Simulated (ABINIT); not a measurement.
ABINIT 10.0.3, DFT, PBE, plane waves, JTH v2.0 PBE PAW: BaO (from the phase in space group 194, mp-1008500), 4 atoms. Basis and mesh were picked for this test and aren't claimed converged.

| Item | Result |
|---|---|
| cell | 3.82, 3.82, 6.65 Å; 90, 90, 120° |
| task | scf |
| ecut | 17.5 Ha |
| pawecutdg | 35 Ha |
| nband | 24 |
| k mesh (ngkpt) | 6×6×4 |
| shiftk | 0×0×0 |
| nstep | 100 |
| tolvrs | 1e-09 |
| occopt | 1 |
| prtwf | 0 |
| prtden | 0 |
| paral_kgb | 1 |
| ranks over k-points and spins (np_spkpt) | 2 |
| ranks over bands (npband) | 1 |
| ranks over FFT planes (npfft) | 1 |
| bands a rank in one block (bandpp) | 24 |
| wfoptalg | 114 |
| nline | 4 (default) |
| kptopt | 1 (default) |
| k-points after symmetry | 21 |
| bands | 24 |
| symmetry operations | 24 |

Settings of this run: diemac = 12, iprcel = 0, iscf = 12, dielng = 1.07748; 2 ranks.

```tsv
iteration	deltaE (Ha)	residm	nres2
1	-8.435E+01	1.410E-04	4.498E+01
2	5.771E-02	3.427E-05	7.566E+01
3	-7.732E-02	5.585E-05	7.712E+01
4	1.269E-02	7.474E-04	1.041E+02
5	-1.426E-01	7.089E-05	1.256E+02
6	4.728E-02	5.927E-04	1.569E+02
7	-2.321E-01	6.723E-05	1.845E+02
8	1.366E-01	8.375E-04	2.136E+02
9	-3.236E-01	5.980E-05	2.377E+02
10	2.560E-01	1.296E-03	2.559E+02
11	-3.852E-01	6.469E-05	2.706E+02
12	3.527E-01	1.234E-02	2.755E+02
13	-3.976E-01	5.969E-05	2.803E+02
14	3.905E-01	1.146E-02	2.804E+02
…	…	…	…
51	-3.958E-01	5.630E-05	2.799E+02
52	3.958E-01	1.180E-02	2.799E+02
53	-3.958E-01	5.631E-05	2.799E+02
54	3.958E-01	1.180E-02	2.799E+02
55	-3.958E-01	5.631E-05	2.799E+02
56	3.958E-01	1.180E-02	2.799E+02
57	-3.958E-01	5.631E-05	2.799E+02
58	3.958E-01	1.180E-02	2.799E+02
…	…	…	…
93	-3.958E-01	5.631E-05	2.799E+02
94	3.958E-01	1.180E-02	2.799E+02
95	-3.958E-01	5.631E-05	2.799E+02
96	3.958E-01	1.180E-02	2.799E+02
97	-3.958E-01	5.631E-05	2.799E+02
98	3.958E-01	1.180E-02	2.799E+02
99	-3.958E-01	5.631E-05	2.799E+02
100	3.958E-01	1.180E-02	2.799E+02
```

It was not converged within nstep = 100 iterations.

Task: Which change of settings makes this cycle converge?

Result: Several could match; the one computed here: iscf = 13 (18 SCF iterations), all else kept. With more settings changed, the fewest of all runs of this system: diemix = 0.7 (default), iscf = 17 (default), npulayit = 7 (default) (11). Counts are of single runs.
